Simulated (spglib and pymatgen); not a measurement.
```cif
data_Mg16Ni16Y64
_chemical_formula_sum 'Y64 Mg16 Ni16'
_space_group_name_H-M_alt 'F-43m'
_space_group_IT_number 216
_space_group_name_Hall 'F -4 2 3'
_cell_length_a 13.68920
_cell_length_b 13.68920
_cell_length_c 13.68920
_cell_angle_alpha 90.000
_cell_angle_beta 90.000
_cell_angle_gamma 90.000
loop_
_atom_site_label
_atom_site_type_symbol
_atom_site_symmetry_multiplicity
_atom_site_Wyckoff_symbol
_atom_site_fract_x
_atom_site_fract_y
_atom_site_fract_z
_atom_site_occupancy
Y1 Y 24 f 0.00000 0.00000 0.18784 1
Y2 Y 24 g 0.25000 0.25000 0.56403 1
Y3 Y 16 e 0.34602 0.34602 0.34602 1
Mg1 Mg 16 e 0.57907 0.57907 0.57907 1
Ni1 Ni 16 e 0.14186 0.14186 0.14186 1
```

**Question.** Describe the stacking of atomic layers parallel to (110) and the surface mesh of an ideal cut.

**Answer.** Surface mesh 9.680 Å × 13.689 Å, angle 90.0°, area 132.51 Å². The stacking repeats (up to a lateral shift) every 4.840 Å. Layers (atoms within 0.1 Å grouped), per mesh:

```csv
layer,height (Å),atoms,gap to next (Å)
1,0.00,Mg,0.29
2,0.29,Y5,0.27
3,0.56,Ni,0.65
4,1.22,Ni,0.27
5,1.49,Y5,0.29
6,1.78,Mg,1.53
7,3.31,Y6 Mg2 Ni2,1.53
```

Structure: Materials Project mp-1207825, relaxed with DFT. (spglib and pymatgen; tolerance 0.01 Å.)
